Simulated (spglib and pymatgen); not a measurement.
CsNb4Cl11: orthorhombic, a = 16.2941 Å, b = 7.0006 Å, c = 6.9216 Å, α = 90.00°, β = 90.00°, γ = 90.00°.

Give the spacings of the planes (1 -1 3) and (031) and the angle between them.

d(1 -1 3) = 2.172 Å, d(031) = 2.211 Å, angle between normals 89.6°; both lie in the zone [-10 -1 3].

Compute d for (-1 1 1) and (3 -1 3) and their interplanar angle.

d(-1 1 1) = 4.712 Å, d(3 -1 3) = 2.032 Å, angle between normals 72.8°; both lie in the zone [2 3 -1].

Give the spacings of the planes (2 0 -1) and (2 3 -1) and the angle between them.

d(2 0 -1) = 5.275 Å, d(2 3 -1) = 2.134 Å, angle between normals 66.1°; both lie in the zone [102].

The structure is the DFT-relaxed one (GGA, GGA+U or r2SCAN) of Materials Project entry mp-582146. By spglib and pymatgen, symprec 0.01 Å.
